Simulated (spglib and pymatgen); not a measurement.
Space group Pnma (No. 62); a = 17.536 Å, b = 3.900 Å, c = 3.944 Å, α = β = γ = 90.00°

```csv
atom,site,symmetry,x,y,z
Y,4c,.m.,0.1399,0.2500,0.7607
As,4c,.m.,0.0017,0.2500,0.2908
Se,4c,.m.,0.1873,0.7500,0.2580
```

### Question
Generate every atomic position in the conventional cell.

### Answer
12 atoms, in fractional coordinates:

```json
[
 {"atom": "Y", "x": "0.1399", "y": "0.2500", "z": "0.7607"},
 {"atom": "Y", "x": "0.3601", "y": "0.7500", "z": "0.2607"},
 {"atom": "Y", "x": "0.6399", "y": "0.2500", "z": "0.7393"},
 {"atom": "Y", "x": "0.8601", "y": "0.7500", "z": "0.2393"},
 {"atom": "As", "x": "0.0017", "y": "0.2500", "z": "0.2908"},
 {"atom": "As", "x": "0.4983", "y": "0.7500", "z": "0.7908"},
 {"atom": "As", "x": "0.5017", "y": "0.2500", "z": "0.2092"},
 {"atom": "As", "x": "0.9983", "y": "0.7500", "z": "0.7092"},
 {"atom": "Se", "x": "0.1873", "y": "0.7500", "z": "0.2580"},
 {"atom": "Se", "x": "0.3127", "y": "0.2500", "z": "0.7580"},
 {"atom": "Se", "x": "0.6873", "y": "0.7500", "z": "0.2420"},
 {"atom": "Se", "x": "0.8127", "y": "0.2500", "z": "0.7420"}
]
```

Coordinates from mp-1095603 of the Materials Project (computed, not measured). By spglib and pymatgen, symprec 0.01 Å.
